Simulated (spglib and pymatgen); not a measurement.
**Ba3BPO7: one structure**

Space group P6₃mc (No. 186); a = b = 5.600 Å, c = 14.900 Å, α = β = 90.00°, γ = 120.00°

```csv
atom,site,symmetry,x,y,z
Ba,2a,3m.,0.0000,0.0000,0.2204
Ba,2b,3m.,0.3333,0.6667,0.3825
Ba,2b,3m.,0.3333,0.6667,0.0985
B,2b,3m.,0.6667,0.3333,0.2417
P,2a,3m.,0.0000,0.0000,0.4957
O,6c,.m.,0.5223,0.0445,0.2423
O,2a,3m.,0.0000,0.0000,0.3916
O,6c,.m.,0.3009,0.1504,0.0320
```

**Question.** List the strongest reflections for Cu Kα radiation (λ = 1.54184 Å).

**Answer.** Simulated powder pattern, Cu Kα, λ = 1.54184 Å (kinematic, ideal powder, no thermal factors, no anomalous dispersion; the 30 strongest lines at most, above 1 %, up to 2θ = 90°):

```json
[
 {"2θ (°)": "11.88", "I/Imax (%)": "8.6", "hkl": "(0002)"},
 {"2θ (°)": "19.25", "I/Imax (%)": "58", "hkl": "(1 0 -1 1)"},
 {"2θ (°)": "21.87", "I/Imax (%)": "20", "hkl": "(1 0 -1 2)"},
 {"2θ (°)": "25.67", "I/Imax (%)": "90", "hkl": "(1 0 -1 3)"},
 {"2θ (°)": "30.25", "I/Imax (%)": "78", "hkl": "(1 0 -1 4)"},
 {"2θ (°)": "31.96", "I/Imax (%)": "100", "hkl": "(1 1 -2 0)"},
 {"2θ (°)": "36.17", "I/Imax (%)": "15", "hkl": "(0006)"},
 {"2θ (°)": "37.58", "I/Imax (%)": "17", "hkl": "(2 0 -2 1)"},
 {"2θ (°)": "39.06", "I/Imax (%)": "21", "hkl": "(2 0 -2 2)"},
 {"2θ (°)": "40.29", "I/Imax (%)": "13", "hkl": "(1 1 -2 4)"},
 {"2θ (°)": "40.82", "I/Imax (%)": "8.5", "hkl": "(1 0 -1 6)"},
 {"2θ (°)": "41.44", "I/Imax (%)": "32", "hkl": "(2 0 -2 3)"},
 {"2θ (°)": "44.59", "I/Imax (%)": "38", "hkl": "(2 0 -2 4)"},
 {"2θ (°)": "46.60", "I/Imax (%)": "19", "hkl": "(1 0 -1 7)"},
 {"2θ (°)": "49.03", "I/Imax (%)": "21", "hkl": "(1 1 -2 6)"},
 {"2θ (°)": "50.14", "I/Imax (%)": "14", "hkl": "(2 1 -3 1)"},
 {"2θ (°)": "51.33", "I/Imax (%)": "6.9", "hkl": "(2 1 -3 2)"},
 {"2θ (°)": "53.27", "I/Imax (%)": "17", "hkl": "(2 1 -3 3)"},
 {"2θ (°)": "55.90", "I/Imax (%)": "27", "hkl": "(2 1 -3 4)"},
 {"2θ (°)": "56.96", "I/Imax (%)": "18", "hkl": "(3 0 -3 0)"},
 {"2θ (°)": "57.62", "I/Imax (%)": "7.3", "hkl": "(2 0 -2 7)"},
 {"2θ (°)": "59.62", "I/Imax (%)": "16", "hkl": "(1 1 -2 8)"},
 {"2θ (°)": "66.82", "I/Imax (%)": "17", "hkl": "(2 2 -4 0)"},
 {"2θ (°)": "67.42", "I/Imax (%)": "16", "hkl": "(2 1 -3 7)"},
 {"2θ (°)": "69.36", "I/Imax (%)": "7.0", "hkl": "(3 0 -3 6)"},
 {"2θ (°)": "71.76", "I/Imax (%)": "8.2", "hkl": "(1 1 -2 10)"},
 {"2θ (°)": "72.85", "I/Imax (%)": "9.2", "hkl": "(3 1 -4 3)"},
 {"2θ (°)": "75.09", "I/Imax (%)": "13", "hkl": "(3 1 -4 4)"},
 {"2θ (°)": "78.31", "I/Imax (%)": "7.3", "hkl": "(3 0 -3 8)"},
 {"2θ (°)": "78.41", "I/Imax (%)": "7.5", "hkl": "(2 2 -4 6)"}
]
```

Coordinates from mp-554479 of the Materials Project (computed, not measured). Worked out with spglib and pymatgen to 0.01 Å.
